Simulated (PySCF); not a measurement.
HMoO, SMILES [OH][Mo] (connectivity only; charge and spin as stated), neutral, multiplicity 6.

The structure is a stationary point at PBE-D3(BJ)/def2-TZVPD. The spin state was assumed, not searched. The def2 effective core potentials stand for the cores of Mo; spin–orbit coupling is left out.

The numbers are results of PBE-D3(BJ)/def2-TZVPD (PySCF), not measurements.

Frequencies are harmonic and unscaled.

```tsv
mode	ν (cm⁻¹)	IR (km/mol)	moving atoms (share of kinetic energy)
1	625	149.3	O 84 %, Mo 15 %
2	693	83.4	H 94 %
3	3658	55.3	H 94 %
```
